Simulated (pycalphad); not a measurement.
## Phase fractions of Al-6.457Cu-5.205Mg-0.4878Li (wt.%)

Computed with pycalphad from the COST 507 light-alloy database (1999), at 1 atm. The database dates from 1999; later assessments differ in places, in temperatures and in the compounds included. Not assessed as a whole: an extrapolation from subsystems, which can miss ternary compounds. Amounts are mole fractions of atoms. Kinetics are ignored, which matters at the lower temperatures.

| T (K) | liquid | fcc | SPHASE | TAU | ALCULI_T2 |
|---|---|---|---|---|---|
| 900 | 1.000 | - | - | - | - |
| 850 | 0.432 | 0.568 | - | - | - |
| 800 | 0.198 | 0.802 | - | - | - |
| 750 | - | 0.930 | 0.070 | - | - |
| 700 | - | 0.908 | 0.092 | - | - |
| 650 | - | 0.897 | 0.103 | - | - |
| 600 | - | 0.892 | 0.108 | - | - |
| 550 | - | 0.874 | 0.100 | 0.025 | - |
| 500 | - | 0.838 | 0.075 | 0.066 | 0.022 |
| 450 | - | 0.812 | 0.054 | 0.095 | 0.038 |
| 400 | - | 0.797 | 0.039 | 0.115 | 0.049 |
| 350 | - | 0.788 | 0.029 | 0.127 | 0.056 |

Database names, with the compositions (at.%) that they take in these runs: SPHASE: Al 50 Cu 25 Mg 25; TAU: Al 49-51 Mg 39 Cu 10; ALCULI_T2: Al 57 Li 32 Cu 11.
